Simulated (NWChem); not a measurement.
Species: CH6FNOSi; SMILES CO[Si@H](N)F

```xyz
11

C      0.0510     2.0202     0.5295
O      0.2498     1.1147    -0.5522
Si     0.0525    -0.5125    -0.4595
N     -1.4304    -0.9031     0.3122
F      1.1725    -1.2241     0.4592
H      0.9805     2.1427     1.0980
H     -0.7384     1.6726     1.2058
H     -0.2355     2.9906     0.1128
H      0.2532    -0.9736    -1.8475
H     -1.5183    -1.7557     0.8500
H     -2.3202    -0.6022    -0.0638
```
Atoms are numbered in this order, from 1.

Computed with NWChem. Pople sets run with spherical d functions. Medium grid unless said otherwise, to which SCAN and Minnesota functionals are sensitive. All runs use the structure optimised with B3LYP/6-31G* (spherical d). Hybrids' shares of exact exchange are those that their runs print; pure functionals count as 0. The functionals differ in more than this share.

```
row             share of exact exchange  highest occupied level (eV)
--------------  -----------------------  ---------------------------
PBE/6-31G*                         0.00                        -5.97
N12/6-31G*                         0.00                        -5.87
B3LYP/6-31G*                       0.20                        -7.23
r2SCAN0/6-31G*                     0.25                        -7.81
M06-2X/6-31G*                      0.54                     withheld
```

Task: Fit a straight line of the last column on the one before it, predict the withheld value, and compare with the run.

Result: 
1. Means of the 4 shown rows: x = 0.113, y = -6.720. Slope Σ(x − x̄)(y − ȳ)/Σ(x − x̄)² = -0.3745/0.05188 = -7.219; intercept -5.908.
2. The shown rows scatter about the line by 0.086 (root mean square); the largest residual is +0.12, at B3LYP/6-31G*.
3. At x = 0.54 (M06-2X/6-31G*; beyond the shown range) the line gives -9.81.
4. The run gives -8.99, +0.82 from the line, 9.5 times the scatter.
